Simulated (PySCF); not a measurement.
Gas-phase reaction: WO2F2 + 4 F ⇌ WOF4 + F2O

Method: PySCF energies (xtb for GFN2) plus ideal-gas RRHO corrections (1 bar). † marks an energy on the PBE0/def2-TZVP geometry and frequencies; other levels use their own. Open shells (unrestricted): F (multiplicity 2); the rest are closed-shell singlets. GFN2 has no spin-polarisation term. Spin-orbit splitting is ignored; it lowers the true energy and changes the entropy of F. W: scalar-relativistic def2 core potential, no spin-orbit coupling. WO2F2: computed as isolated molecules; such fragments, hydroxides, amides, oligomers or adducts are transient or little studied in the gas. Warning, point group unlike the PBE0 one: WO2F2 (GFN2-xTB).

PBE/def2-TZVP† gives ΔH°(298 K) = -836 kJ.

**Question.** What do HF/def2-TZVP†, GFN2-xTB, M06-2X/def2-TZVP† give?

**Answer.** HF/def2-TZVP†: -128 kJ; GFN2-xTB: -1054 kJ; M06-2X/def2-TZVP†: -691 kJ. For scale, ΔH°(298 K) is -836 kJ at this level, -726 kJ at ωB97M-V/def2-TZVP†, and runs from -1112 to -128 kJ over the 18 levels computed.
